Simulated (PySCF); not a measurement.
Ligand exchange on a metal centre used in film growth or etching (Nb OH-NH2). Isolated molecules, 0 K electronic values unless said otherwise. One relaxed conformer stands for each flexible species; it need not be the lowest.

Level of theory: TPSSh-D3(BJ)/def2-TZVP // PBE-D3(BJ)/def2-SVP run with PySCF. 

```csv
species,charge on the central atom (Mulliken) (e),LUMO (eV)
0 of 5 OH replaced by NH2,[?],-2.14
1 of 5 OH replaced by NH2 ([Nb(OH)4(NH2)]),1.87,-1.98
2 of 5 OH replaced by NH2 ([Nb(OH)3(NH2)2]),1.88,[?]
3 of 5 OH replaced by NH2 ([Nb(OH)2(NH2)3]),1.96,-1.61
4 of 5 OH replaced by NH2 ([Nb(OH)(NH2)4]),1.81,[?]
5 of 5 OH replaced by NH2 ([Nb(NH2)5]),1.76,-1.34
```

Problem. Some entries are withheld; supply them.

Solution. 
- 0 of 5 OH replaced by NH2, charge on the central atom (Mulliken) (e): 1.92
- 2 of 5 OH replaced by NH2 ([Nb(OH)3(NH2)2]), LUMO (eV): -1.80
- 4 of 5 OH replaced by NH2 ([Nb(OH)(NH2)4]), LUMO (eV): -1.30
